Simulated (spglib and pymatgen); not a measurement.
Simulated powder pattern, Cu Kα1, λ = 1.54056 Å (kinematic, ideal powder, no thermal factors, no anomalous dispersion; the 14 strongest lines at most, above 1 %, up to 2θ = 90°):

| 2θ (°) | I/Imax (%) |
|---|---|
| 32.40 | 56 |
| 33.86 | 43 |
| 36.68 | 100 |
| 47.57 | 22 |
| 57.79 | 35 |
| 62.44 | 38 |
| 67.83 | 5.4 |
| 68.69 | 29 |
| 70.43 | 14 |
| 71.24 | 2.5 |
| 78.01 | 5.1 |
| 80.45 | 2.7 |

Q: To which candidate does the pattern belong?
A) InP, F-43m (No. 216), a = b = c = 5.9039 Å, α = β = γ = 90.00°
B) BP, P6₃mc (No. 186), a = b = 3.1883 Å, c = 5.2901 Å, α = β = 90.00°, γ = 120.00°
C) BN, P6₃/mmc (No. 194), a = b = 2.5124 Å, c = 7.7073 Å, α = β = 90.00°, γ = 120.00°
D) AlP, F-43m (No. 216), a = b = c = 5.4730 Å, α = β = γ = 90.00°

A: B, BP, P6₃mc (No. 186), a = b = 3.1883 Å, c = 5.2901 Å, α = β = 90.00°, γ = 120.00°

Other candidates: InP, DFT-relaxed, Materials Project mp-20351; AlP, DFT-relaxed, Materials Project mp-1550; BN, DFT-relaxed, Materials Project mp-984.

The structure is the DFT-relaxed one (GGA, GGA+U or r2SCAN) of Materials Project entry mp-1008559. By spglib and pymatgen, symprec 0.01 Å.
